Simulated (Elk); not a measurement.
A self-consistent single point of CsI (P4mm, 2 atoms in the cell) with Elk.

Computed with PBEsol, all-electron FP-LAPW, Elk's shipped species files, APW+lo basis with extra local orbitals in Elk.

The change in words: lattice scaled by 0.98; rgkmax: 7.5 → 9.92. Reference geometry:
```xyz
2
Lattice="4.5563 0.0000 0.0000 0.0000 4.5563 0.0000 0.0000 0.0000 4.5563" Properties=species:S:1:pos:R:3 pbc="T T T"
Cs     0.0000     0.0000     0.0500
I      2.2781     2.2781     2.2781
```

Reference input (self-consistent single point, DFT, PBEsol, all-electron FP-LAPW, Elk's shipped species files, APW+lo basis with extra local orbitals): xctype = 22; rgkmax = 7.5; stype = 3; swidth = 0.000367493 Ha; ngridk = 2 2 2; gmaxvr = 14 1/bohr; nxlo = 2; lorbcnd = true; lmaxi = 2. This run's input differs from it in these lines:

```diff
@@ -7,3 +7,3 @@
 rgkmax
-  7.5
+  9.92
 
@@ -31,5 +31,5 @@
 avec
-    4.5562900000    0.0000000000    0.0000000000
-    0.0000000000    4.5562900000    0.0000000000
-    0.0000000000    0.0000000000    4.5562900000
+    4.4651640000    0.0000000000    0.0000000000
+    0.0000000000    4.4651640000    0.0000000000
+    0.0000000000    0.0000000000    4.4651640000
```

The program printed (abridged):

```
│ Self-consistent loop started │
│ Loop number : 1 │
 total energy                :     -14915.7148670
│ Loop number : 2 │
 total energy                :     -14915.6223729
RMS change in Kohn-Sham potential (target) :   0.1081927062     (  0.1000000000E-05)
Absolute change in total energy (target)   :   0.9249406252E-01 (  0.1000000000E-03)
│ Loop number : 3 │
 total energy                :     -14914.9982825
RMS change in Kohn-Sham potential (target) :   0.1021615471     (  0.1000000000E-05)
Absolute change in total energy (target)   :   0.6472140031     (  0.1000000000E-03)
│ Loop number : 4 │
   [... lines left out ...]
Absolute change in total energy (target)   :   0.8614861668E-02 (  0.1000000000E-03)
│ Loop number : 198 │
 total energy                :     -14905.7484770
RMS change in Kohn-Sham potential (target) :   0.2816970869E-01 (  0.1000000000E-05)
Absolute change in total energy (target)   :   0.4053539151     (  0.1000000000E-03)
│ Loop number : 199 │
 total energy                :     -14910.1115355
RMS change in Kohn-Sham potential (target) :   0.1367157487     (  0.1000000000E-05)
Absolute change in total energy (target)   :    4.464396987     (  0.1000000000E-03)
│ Loop number : 200 │
Reached self-consistent loops maximum

Energies :
 Fermi                       :     0.975169570191E-01
 total energy                :     -14921.3966981

Density of states at Fermi energy :   0.2721375923E-06
 (states/Hartree/unit cell)

Estimated indirect band gap :   0.1376994986
 from k-point      3 to k-point      1
Estimated direct band gap   :   0.1406474578
 at k-point      1

Charges :
 core                        :    72.00000000
 valence                     :    36.00000000
 interstitial                :    3.880602322
 muffin-tins (core leakage)
  species :    1 (Cs)
   atom    1                 :    53.03413217     (  0.1233804178E-04)
  species :    2 (I)
   atom    1                 :    51.08526551     (  0.1752664945E-03)
 total in muffin-tins        :    104.1193977
 total calculated charge     :    107.9941409
 total charge                :    108.0000000
 error                       :   0.5859057745E-02

│ Self-consistent loop stopped │
```

The run ended unconverged after 200 iterations. 

The starting cell has typed, rounded lattice constants, without a prior relaxation at this level. Its lattice was rescaled by up to half a per cent. One atom was moved a little off its site on purpose. For this run, on top of that: lattice scaled by 0.98. Spin-orbit coupling is off. Values depend on the basis (sphere radii, cutoffs, local orbitals), which need not be converged.

Cost on one core of a shared machine: roughly 4 min.
